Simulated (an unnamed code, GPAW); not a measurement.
**How MgZnTe2 (model structure) absorbs and reflects light**

Aim: the dielectric function of MgZnTe2 (model structure), and the optical constants that follow from it. The structure is a model built here, which may or may not match a known phase. It was built so: 1 of the 2 Mg atoms of the cell replaced by Zn in the P6_3mc structure of MgTe. The cell is first relaxed with the unnamed code.

Main program and level: GPAW 26.7.0; DFT, PBE, plane-wave PAW (GPAW data sets), scalar-relativistic, RPA, optical limit.

This is a report of a sequence of runs, with most program output left out.

### 1. The structure

Symmetry: P3m1, No. 156, trigonal system. The conventional cell has a = 4.381 Å, b = 4.381 Å, c = 7.105 Å, α = 90.00°, β = 90.00°, γ = 120.00°. Nearest to Te lie 3 Mg at 2.66 Å and 1 Zn at 2.74 Å. Nearest to Te lie 3 Zn at 2.66 Å and 1 Mg at 2.74 Å. Nearest to Zn lie 4 Te at 2.66 to 2.74 Å. Nearest to Mg lie 4 Te at 2.66 to 2.74 Å. 1 of the 2 Mg atoms of the cell replaced by Zn in the P6_3mc structure of MgTe. Farther neighbours and most contacts between anions are not listed.

### 2. Relaxation

Spectra hang on bond lengths, so the cell is first brought to its minimum.

This step: DFT, PBE, plane-wave PAW, default files, scalar-relativistic, relaxation (unnamed code).

File input.yaml:

```yaml
crystal:
  lattice:
    - [4.3814838713, 2.9e-09, 0.0]
    - [-2.1907419382, 3.7944763374, 0.0]
    - [0.0, 0.0, 7.10537097]
  atoms:
    - { symbol: Te, position: [0.6666666667, 0.3333333333, 0.885] }
    - { symbol: Te, position: [0.3333333333, 0.6666666667, 0.385] }
    - { symbol: Zn, position: [0.6666666667, 0.3333333333, 0.5] }
    - { symbol: Mg, position: [0.3333333333, 0.6666666667, 0.0] }
kpoints:
  mp_grid: { grid: [6, 6, 3] }
scf:
  occupations: { method: fermi_dirac, width: 0.05 }
hamiltonian:
  xc: pbe
output:
  forces: true
  stress: true
relax:
  f_tol: 0.02
  max_steps: 50
  cell: {}
```

The run is started by

```
dft run input.yaml --threads 1 --pin off --max-ram 4096MiB --backend cpu --events-out ev --progress --plain --runs-dir out
```

It took 18 s on 1 thread of Intel Xeon Platinum 8559C (Emerald Rapids), shared host; peak memory 0.44 GiB.

The steps of the relaxation:

```
step  energy less that of the first step (eV)  largest force component (eV/Å)  pressure (GPa)  volume (Å³)
   1                                   0.0000                          0.8247            3.76       118.13
   2                                  -0.0920                          0.7400           -0.77       131.46
   3                                  -0.1582                          0.1343           -0.58       130.22
   4                                  -0.1659                          0.0295           -0.11       128.42
   5                                  -0.1663                          0.0028           -0.01       128.04
  6*                                  -0.1680                          0.0028           -0.01       128.04
```

Relaxation steps marked * repeat the geometry before them on a plane-wave basis chosen anew for their cell, so energy and pressure can jump there.

Forces are held to the 6 operations that the run works with; a distortion that breaks them can't arise in this run.

```
conventional cell, symmetrised  before  after  change
                         a (Å)   4.381  4.473  +2.1 %
                         b (Å)   4.381  4.473  +2.1 %
                         c (Å)   7.105  7.390  +4.0 %
              volume (Å³/atom)   29.53  32.01  +8.4 %
```

The atoms that moved most (Å, as changes of fractional coordinates times the final cell):

```
atom     dx     dy      dz  length
 Te1  0.000  0.000  -0.121   0.121
 Mg4  0.000  0.000   0.047   0.047
 Zn3  0.000  0.000   0.042   0.042
 Te2  0.000  0.000   0.032   0.032
```

The relaxed structure:

```xyz
4
Lattice="4.4729 0.0000 0.0000 -2.2364 3.8736 0.0000 0.0000 0.0000 7.3900" Properties=species:S:1:pos:R:3 pbc="T T T"
Te    2.2364    1.2912    6.4196
Te    0.0000    2.5824    2.8769
Zn    2.2364    1.2912    3.7368
Mg    0.0000    2.5824    0.0469
```

The relaxation ends with a largest force component of 0.0028 eV/Å and a pressure of -0.01 GPa.

### 3. Ground state

First the ground state: is it a metal or has it a gap?

This step: DFT, PBE, plane-wave PAW (GPAW data sets), scalar-relativistic, ground state (GPAW 26.7.0).

File gs.py:

```python
from ase import Atoms
from ase.dft.bandgap import bandgap
from gpaw import GPAW, PW, FermiDirac

atoms = Atoms(['Te', 'Te', 'Zn', 'Mg'],
              cell=[[4.472881409210, 0.000000003001, 0.000000000000],
                    [-2.236440707204, 3.873628926991, 0.000000000000],
                    [0.000000000000, 0.000000000000, 7.389951220500]],
              scaled_positions=[[0.666666666667, 0.333333333333, 0.868690831200],
                                [0.333333333333, 0.666666666667, 0.389304609400],
                                [0.666666666667, 0.333333333333, 0.505659397800],
                                [0.333333333333, 0.666666666667, 0.006345161500]],
              pbc=[True, True, True])
atoms.calc = GPAW(mode=PW(450), xc='PBE', kpts={'size': (6, 6, 3), 'gamma': True},
                  occupations=FermiDirac(0.05), maxiter=150, txt='gs.txt')
print('energy (eV)', atoms.get_potential_energy())
print('Fermi level (eV)', atoms.calc.get_fermi_level())
print('valence electrons', atoms.calc.get_number_of_electrons())
print('gap (eV)', bandgap(atoms.calc, output=None)[0])
print('direct gap (eV)', bandgap(atoms.calc, direct=True, output=None)[0])
atoms.calc.write('gs.gpw')
```

The run is started by

```
OMP_NUM_THREADS=1 python gs.py
```

Read-outs, printed or worked out from the files:

| Quantity | Value |
| --- | --- |
| energy | -11.79 eV |
| Fermi energy | 3.376 eV |
| gap on the k-mesh | 1.229 eV |
| direct gap on the mesh | 1.229 eV |
| electrons | 34 |

There is a gap, 1.23 eV on this mesh (points off the mesh can give less), so no carriers' term is needed.

### 4. Bands for the response

At the fixed density, many empty bands are solved on the mesh of the response, since the spectrum sums over them.

This step: DFT, PBE, plane-wave PAW (GPAW data sets), scalar-relativistic, bands at fixed density (GPAW 26.7.0).

File nscf.py:

```python
from ase.dft.bandgap import bandgap
from gpaw import GPAW, FermiDirac

calc = GPAW('gs.gpw').fixed_density(kpts={'size': (8, 8, 4), 'gamma': True}, nbands=82, convergence={'bands': 76},
                                    occupations=FermiDirac(0.001), txt='nscf.txt')
print('gap (eV)', bandgap(calc, output=None)[0])
print('direct gap (eV)', bandgap(calc, direct=True, output=None)[0])
print('top band over the Fermi level (eV)', min(calc.get_eigenvalues(kpt=k)[75] for k in range(len(calc.get_ibz_k_points()))) - calc.get_fermi_level())
calc.write('full.gpw', mode='all')
```

The run is started by

```
OMP_NUM_THREADS=1 python nscf.py
```

### 5. Dielectric function, RPA

Transitions between filled and empty bands, summed over the zone, give the optical response, so mesh, band count and broadening shape it.

The induced potential is part of this response.

This step: DFT, PBE, plane-wave PAW (GPAW data sets), scalar-relativistic, RPA, optical limit (GPAW 26.7.0).

File df.py:

```python
from gpaw.response.df import DielectricFunction

df = DielectricFunction('full.gpw', frequencies={'type': 'nonlinear', 'domega0': 0.03, 'omega2': 8},
                        ecut=50,
                        eta=0.15,
                        nbands=76,
                        txt='df.txt')
for direction in ['x', 'z']:
    df.get_dielectric_function(xc='RPA', direction=direction, filename=f'df_{direction}.csv')
```

The run is started by

```
OMP_NUM_THREADS=1 python df.py
```

Numbers from this step:

- electronic dielectric constant ε∞, mean over x, y and z (by symmetry where fewer were run): 6.727
- centre of weight of the strongest loss peak in the window: 13.71 eV

Some rows of df_x.csv (energy; Re and Im without local fields; Re and Im with them):

```text
0.000000, 7.915381, 0.000000, 6.879978, 0.000000
0.555532, 8.149845, 0.148225, 7.092423, 0.135688
1.143969, 9.013408, 1.477777, 7.879615, 1.431768
1.768324, 9.313710, 1.737269, 8.000352, 1.599609
2.431988, 9.309942, 2.718396, 7.745330, 2.414203
3.138794, 9.894796, 6.430311, 8.221712, 5.371131
3.893091, 7.415921, 10.104983, 6.255126, 8.273340
4.699832, 4.941534, 9.617659, 3.635585, 6.945555
5.564682, -0.399329, 9.480526, 0.654764, 6.806282
6.494155, -3.125629, 5.630913, -1.457421, 4.844284
7.495775, -1.781048, 3.478760, -0.788161, 2.907883
8.578281, -1.980510, 1.778749, -1.432082, 1.993384
9.751884, -1.291389, 1.186296, -0.887423, 1.414158
11.028587, -0.621945, 0.663637, -0.471295, 0.742378
12.422601, -0.174603, 0.566387, -0.039033, 0.516977
13.950874, -0.021525, 0.451994, 0.194953, 0.451244
15.633783, 0.179415, 0.338774, 0.357421, 0.384155
17.496047, 0.313721, 0.240386, 0.457162, 0.311274
19.567954, 0.440772, 0.189974, 0.580293, 0.254841
```

The Im ε has structure finer than the step of the table below, so its rows give means over 1 eV, whole bins alone (the curve runs from 0 to 19.9 eV). Peaks (eV: height): E ∥ x 4.1: 8.90, 5.1: 8.43; E ∥ z 4.1: 10.5.

Sum at mesh points, not converged in k; values under the direct gap are tails of Lorentzian lines. Im ε against photon energy; means over each step:

```csv
photon energy (eV),E ∥ x,E ∥ z
1,0.778,0.505
2,1.92,1.10
3,4.46,3.48
4,7.56,9.07
5,7.45,7.49
6,6.24,6.02
7,3.77,3.75
8,2.95,2.80
9,1.76,1.58
10,1.25,1.24
11,0.766,0.854
12,0.567,0.651
13,0.490,0.553
14,0.432,0.453
15,0.380,0.379
16,0.366,0.344
17,0.322,0.312
18,0.295,0.297
19,0.257,0.282
```

The reflectivity at normal incidence has structure finer than the step of the table below, so its rows give means over 0.5 eV, whole bins alone (the curve runs from 0 to 19.9 eV). Peaks (eV: height): E ∥ x 4.07: 34.2, 6.82: 40.1, 8.45: 42.1; E ∥ z 6.87: 40.5, 8.52: 44.7, 10.10: 38.1.

Sum at mesh points, not converged in k. The reflectivity at normal incidence by photon energy; means over each step:

```
photon energy (eV)  E ∥ x (%)  E ∥ z (%)
               0.5       20.6       19.2
               1.0       22.2       20.4
               1.5       21.4       19.9
               2.0       23.5       22.6
               2.5       24.1       23.0
               3.0       27.9       28.1
               3.5       29.4       31.8
               4.0       32.8       36.3
               4.5       30.0       35.6
               5.0       33.5       33.9
               5.5       34.7       35.2
               6.0       38.1       37.2
               6.5       38.4       38.4
               7.0       39.0       38.8
               7.5       33.0       35.6
               8.0       36.2       33.4
               8.5       41.2       42.8
               9.0       36.9       38.3
               9.5       36.3       32.6
              10.0       38.3       35.6
              10.5       38.9       34.6
              11.0       35.5       28.4
              11.5       31.5       27.8
              12.0       27.5       25.5
              12.5       21.0       20.3
              13.0       18.4       18.5
              13.5       14.6       16.1
              14.0       12.1       14.1
              14.5       10.4       11.9
              15.0       7.91       8.37
              15.5       6.93       7.92
              16.0       6.36       6.61
              16.5       5.67       5.43
              17.0       4.99       5.61
              17.5       4.33       3.91
              18.0       3.65       3.49
              18.5       3.59       3.47
              19.0       3.03       3.10
              19.5       2.46       2.97
```

The Im ε, E ∥ x has structure finer than the step of the table below, so its rows give means over 1 eV, whole bins alone (the curve runs from 0 to 19.9 eV). Peaks (eV: height): without local fields 4.0: 10.6, 5.1: 11.6; with local fields 4.1: 8.90, 5.1: 8.43.

Sum at mesh points, not converged in k; values under the direct gap are tails of Lorentzian lines. The Im ε, E ∥ x by photon energy; means over each step:

| photon energy (eV) | without local fields | with local fields |
| --- | --- | --- |
| 1 | 0.810 | 0.778 |
| 2 | 2.10 | 1.92 |
| 3 | 5.34 | 4.46 |
| 4 | 9.24 | 7.56 |
| 5 | 10.3 | 7.45 |
| 6 | 7.93 | 6.24 |
| 7 | 4.11 | 3.77 |
| 8 | 2.89 | 2.95 |
| 9 | 1.58 | 1.76 |
| 10 | 1.02 | 1.25 |
| 11 | 0.674 | 0.766 |
| 12 | 0.565 | 0.567 |
| 13 | 0.530 | 0.490 |
| 14 | 0.435 | 0.432 |
| 15 | 0.375 | 0.380 |
| 16 | 0.320 | 0.366 |
| 17 | 0.262 | 0.322 |
| 18 | 0.229 | 0.295 |
| 19 | 0.186 | 0.257 |

Sum at mesh points, not converged in k; values under the direct gap are tails of Lorentzian lines. The loss function −Im 1/ε at q → 0 by energy loss; read off at these points:

```
energy loss (eV)    E ∥ x    E ∥ z
            0.00        0        0
            0.50  0.00234  0.00175
            1.00   0.0106  0.00618
            1.50   0.0167   0.0181
            2.00   0.0285   0.0130
            2.50   0.0369   0.0208
            3.00   0.0483   0.0292
            3.50   0.0675   0.0545
            4.00   0.0831   0.0711
            4.50    0.121    0.108
            5.00    0.111    0.135
            5.50    0.146    0.138
            6.00    0.146    0.158
            6.50    0.190    0.184
            7.00    0.231    0.238
            7.50    0.320    0.291
            8.00    0.264    0.306
            8.50    0.311    0.289
            9.00    0.428    0.446
            9.50    0.475    0.566
           10.00    0.514    0.532
           10.50    0.676    0.791
           11.00    0.940     1.03
           11.50     1.22     1.07
           12.00     1.59     1.55
           12.50     1.92     1.61
           13.00     2.03     1.87
           13.34     2.15     1.94
           13.50     2.08     1.92
           14.00     1.88     2.00
           14.50     1.85     2.11
           15.00     1.55     1.61
           15.50     1.40     1.55
           16.00     1.34     1.37
           16.50     1.22     1.15
           17.00     1.13     1.24
           17.50     1.02    0.893
           18.00    0.858    0.869
           18.50    0.869    0.840
           19.00    0.728    0.787
           19.50    0.637    0.765
```

Optical constants at common wavelengths, from n + ik = √ε:

```csv
wavelength (nm),n x,k x,R (%) x,1/α x,n z,k z,R (%) z,1/α z
1064,2.80,0.281,22.9,301 nm,2.70,0.123,21.1,686 nm
800,2.71,0.158,21.4,404 nm,2.56,0.123,19.3,520 nm
405,3.03,0.832,28.5,39 nm,3.23,0.614,29.2,53 nm
365,2.92,1.039,29.0,28 nm,3.31,0.969,32.2,30 nm
308,2.76,1.605,34.0,15 nm,2.98,1.750,37.0,14 nm
248,2.38,1.683,33.2,12 nm,2.05,1.758,33.8,11 nm
193,1.39,1.839,38.8,8.4 nm,1.42,1.797,37.4,8.5 nm
```

Below the direct gap, k and the depth come from the tails of the Lorentzian lines, not from transitions.

Rows near the edge hang on the gap, which this functional as a rule makes too small, and phonon-assisted absorption is left out.

### 6. Summary of results

```yaml
electronic_dielectric_constant_eps_infinity_mean_over_x_y_and_z_by_symmetry_where_fewer_were_run_rpa: 6.73
centre_of_weight_of_the_strongest_loss_peak_in_the_window_first_axis: 13.7 eV
```

What this shows: At this level (PBE, RPA) MgZnTe2 has a mean ε∞ = 6.73 and n = 2.72 at 1550 nm (E ∥ x). The cell grew by 8.4 % in volume. On the mesh the gap is 1.23 eV and the least direct gap 1.23 eV. Local fields change the static value along x from 7.92 to 6.88 (-13 %). The static values by axis are 6.88 (x), 6.42 (z). Excitons and phonon-assisted transitions are missing; PBE gaps are as a rule too small, which pulls the onset down and ε∞ up. Spin-orbit coupling is left out although heavy atoms are present. The mesh misses the corner K of the hexagonal zone, so gaps read from it can be too wide where band edges lie there. In this version of GPAW the matrix elements of the optical limit are incomplete, which can lower ε − 1 by up to a tenth where first-row anions or d states rule, and shift it by more in d metals. The sum runs over mesh points 0.21 Å⁻¹ apart with no interpolation, so peaks are partly noise of the mesh; over so small a direct gap single mesh points weigh heavily, so ε∞, n and their changes from run to run can be far off. Besides steps told in other documents, this task had 1 run with a known fault of program or setting; those not told in a step above aren't shown.

[Machine, clock and banner lines and Python warnings are left out of the logs.]

[Logs are printed without paths, hosts, clocks, repeated set-up lines and the standing remarks that a program may print on its own settings, such as how far it seeks lower states.]

[Hosts, paths, dates, database ids (printed as entryN), source tags and the programs' standing remarks are cut or masked in the printed files.]
